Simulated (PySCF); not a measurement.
Gas-phase reaction: GaH + 3 H2O ⇌ Ga(OH)3 + 2 H2

Method: PySCF energies (xtb for GFN2) plus ideal-gas RRHO corrections (1 bar). † marks an energy on the PBE0/def2-TZVP geometry and frequencies; other levels use their own. CCSD(T) freezes the core. All species are closed-shell singlets. Ga: all electrons, no relativistic terms. GaH, Ga(OH)3: computed as isolated molecules; such fragments, hydroxides, amides, oligomers or adducts are transient or little studied in the gas. CCSD(T) isn't extrapolated to the basis-set limit.

```json
[
 {"level": "BLYP/def2-TZVP†", "ΔH°(298 K), kJ": "-218"},
 {"level": "CCSD(T)/def2-TZVPP†", "ΔH°(298 K), kJ": "-248"},
 {"level": "GFN2-xTB", "ΔH°(298 K), kJ": "-264"},
 {"level": "PBE0/def2-QZVP†", "ΔH°(298 K), kJ": "-213"},
 {"level": "PBE0/def2-TZVP", "ΔH°(298 K), kJ": "…"},
 {"level": "LDA/def2-TZVP†", "ΔH°(298 K), kJ": "…"},
 {"level": "ωB97M-V/def2-TZVP†", "ΔH°(298 K), kJ": "…"}
]
```

Some entries are withheld; supply them.


- PBE0/def2-TZVP, ΔH°(298 K), kJ: -229
- LDA/def2-TZVP†, ΔH°(298 K), kJ: -269
- ωB97M-V/def2-TZVP†, ΔH°(298 K), kJ: -238
